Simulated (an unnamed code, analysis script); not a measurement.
# MnS (Browneite): a spin model from a few spirals

Solve by hand for the leading couplings of MnS (Browneite) from a few spiral energies, and test them on the rest.

Main program and level: unnamed code; PBEsol, PAW set soft_1.

### 1. The structure

Symmetry: F-43m, No. 216, cubic system. Conventional cell: a = 5.600 Å, b = 5.600 Å, c = 5.600 Å, α = 90.00°, β = 90.00°, γ = 90.00°. Nearest to Mn lie 4 S at 2.42 Å. S has 4 Mn at 2.42 Å nearest. Farther neighbours and most contacts between anions are not listed.

As a file:

```cif
data_structure
_symmetry_space_group_name_H-M 'F-43m'
_symmetry_Int_Tables_number 216
_cell_length_a 5.6000
_cell_length_b 5.6000
_cell_length_c 5.6000
_cell_angle_alpha 90.000
_cell_angle_beta 90.000
_cell_angle_gamma 90.000
_cell_volume 175.62
loop_
_atom_site_label
_atom_site_type_symbol
_atom_site_symmetry_multiplicity
_atom_site_Wyckoff_symbol
_atom_site_fract_x
_atom_site_fract_y
_atom_site_fract_z
_atom_site_occupancy
Mn1 Mn 4 a 0.00000 0.00000 0.00000 1
S1 S 4 d 0.25000 0.25000 0.75000 1
```

### 2. One of the runs

Contents of input.yaml:

```yaml
crystal:
  lattice:
    - [0.0, 2.8, 2.8]
    - [2.8, 0.0, 2.8]
    - [2.8, 2.8, 0.0]
  atoms:
    - { symbol: Mn, position: [0.0, 0.0, 0.0], spin: 4.13, spin_axis: [1.0, 0.0, 0.0] }
    - { symbol: S, position: [0.25, 0.25, 0.25] }
kpoints:
  mp_grid: { grid: [12, 12, 12] }
hamiltonian:
  xc: pbesol
  pseudopotentials: { kind: paw, paw: { folder: soft_1 }, xc_functional: pbe }
scf:
  occupations: { method: fermi_dirac, width: 0.05 }
  max_iter: 120
  convergence: { dr2_threshold: 1.0e-08 }
  lower_state_search: "off"
basis:
  ecutwfc: 420.0
magnetization:
  noncollinear: true
  spin_spiral: { q: [0.0, 0.0, 0.5] }
checkpoint:
  read: start
```

On the command line:

```sh
> dft run input.yaml --threads 1 --pin off --max-ram 2560MiB --backend cpu --events-out ev --progress --plain --runs-dir out
```

Numbers of over 12 decimals in the logs are rounded to 6 here.

What it wrote:

```text
Warning: checkpoint.read: spin treatment differs: saved collinear, current noncollinear; the saved charge density seeds this run and the saved magnetisation is carried along the axis that this deck's starting moments share; the saved density holds an absolute magnetisation of 4.9e0 μB; saved orbitals and DFT+U occupations are not carried; the saved PAW projector densities are carried along that axis
[...]
E_nonlocal   = 501.381864
  E_hartree    = 1166.900073
  E_xc         = -193.181032
  E_vxc        = -217.448316  (∫ρ·V_xc dr)
  E_paw        = -1894.004067  (= ΣΔE_a)
  E_vpaw       = -364.147183  (= ΣTr[D̂ρ^β])
  E_aug_tail   = 0.000098  (compensation charges beyond the density's cutoff)
  E_ewald      = -1724.097164
  E_core_change = 0.231600  (= ΣΔE_core)
  E_smearing   = -0.000021  (= −TS)
  E_closure    = 0.000000  (closes the sum)
  Σ components = -4754.539928   (vs F -4754.539928, Δ=0.00e0)
[key lines of the parts left out:]
SCF converged after 7 iterations
Magnetization: |M| = 4.1526 μB,  M = (+4.1509, -0.1173, +0.0000) μB
Free energy (F): -4754.539928 eV
Fermi energy:    7.245596 eV
```

Wall time 2.2 min (1 thread of Arm Neoverse N1, shared host); peak memory 0.66 GiB.

### 3. The energies

All runs are this input with another q; energies count from q = 0, for the one Mn atom of the cell, with the moments at 90° to the axis. The moment in the atom's sphere stays within 5 % of 4.13 μB.

| q (reciprocal lattice) | E(q) − E(0) (meV) |
| --- | --- |
| (-0.167, -0.167, 0) | ? |
| (-0.333, -0.333, 0) | -227.66 |
| (-0.5, -0.5, 0) | -293.01 |
| (-0.333, -0.333, 0.333) | -281.72 |
| (-0.167, 0, 0.167) | -138.63 |
| (0, 0, 0.333) | -174.76 |
| (0, 0, 0.5) | -227.59 |

Wanted: the energy at q = (-0.167, -0.167, 0).

### 4. The model

With E = −Σ J_ij e_i·e_j over ordered pairs of unit vectors, a spiral of cone angle θ has e_i·e_j = cos²θ + sin²θ cos(2π q·n) for atoms a lattice vector n apart. So E(q) − E(0) = sin²θ Σ_shells J_s c_s(q), with c_s(q) = Σ_n [1 − cos(2π q·n)] over the vectors of shell s; here sin²θ = 1.

The nearest 2 shells of Mn: 12 atoms at 3.96 Å and 6 atoms at 5.60 Å.

| q | c_1 | c_2 |
| --- | --- | --- |
| (-0.167, -0.167, 0) | 4 | 3 |
| (-0.333, -0.333, 0) | 12 | 3 |
| (-0.5, -0.5, 0) | 16 | 0 |
| (-0.333, -0.333, 0.333) | 15 | 6 |
| (-0.167, 0, 0.167) | 7 | 6 |
| (0, 0, 0.333) | 9 | 9 |
| (0, 0, 0.5) | 12 | 12 |

### 5. Solving for the couplings

2 wavevectors fix 2 couplings:

- 15 J_1 + 6 J_2 = -281.72 meV, at q = (-0.333, -0.333, 0.333)
- 9 J_1 + 9 J_2 = -174.76 meV, at q = (0, 0, 0.333)

The solution is J_1 = -18.4 meV and J_2 = -1.06 meV. The other points test it:

| q | from the model (meV) | computed (meV) |
| --- | --- | --- |
| (-0.333, -0.333, 0) | -223.47 | -227.66 |
| (-0.5, -0.5, 0) | -293.71 | -293.01 |
| (-0.167, 0, 0.167) | -134.86 | -138.63 |
| (0, 0, 0.5) | -233.01 | -227.59 |

At the withheld point, 4 × (-18.4) + 3 × (-1.06) = -76.6 meV.

### 6. An ordering temperature

In mean field, classical unit spins order at k_BT = (2/3) J(q*), where J(q) = J(0) − Σ J_s c_s(q) and q* makes it largest. Here J(0) = 12 × (-18.4) + 6 × (-1.06) = -227 meV. On a grid of twelfths the sum Σ J_s c_s is lowest, -298 meV, at q* = (0.25, 0.5, 0.75) (or a point equivalent to it), so J(q*) = 71.31 meV. T = 2 × 71.31 / (3 × 0.08617) = 552 K.

### 7. What came out

```
predicted at the withheld point : -76.6 meV
computed there                  : -80.0 meV
J_1                             : -18.4 meV
J_2                             : -1.06 meV
mean-field temperature by hand  : 552 K
```

In words: The model predicts -76.6 meV at the withheld point, and the run gave -80.0 meV, a miss of 1.1 % of the energy range. The points that fix the couplings were chosen among well-conditioned sets, weighing the miss at the visible test points against simple coefficients; there 2 shells miss by up to 5.4 meV, 1.9 % of the range. No spiral was computed at q*, so the order and the temperature extrapolate the model. A least-squares fit of 5 shells to the points with a result, r.m.s. miss 0.25 meV, gives J_1 = -18.1 and J_2 = -0.662 meV and 548 K. Mean field leaves out fluctuations and runs high. No spin–orbit coupling is included. Without a U, semilocal functionals delocalise the d or f electrons of such compounds, which shrinks moments, overestimates superexchange, narrows or closes the gap and can change the order. Energies are free energies at a smearing of 0.05 eV, and with partly filled levels differences shift, at times strongly, as the smearing goes to zero. In doubt: the program's search for lower states was switched off, so a lower magnetic state than those reached may exist.

[Logs and program files are shortened in this print: banners, set-up blocks, solver, clock and traceback lines can be left out without a mark of their own.]

[Logs are printed without paths, hosts, clocks, repeated set-up lines and the standing remarks that a program may print on its own settings, such as how far it seeks lower states.]

[Hosts, paths, dates, database ids (printed as entryN), source tags and the programs' standing remarks are cut or masked in the printed files.]
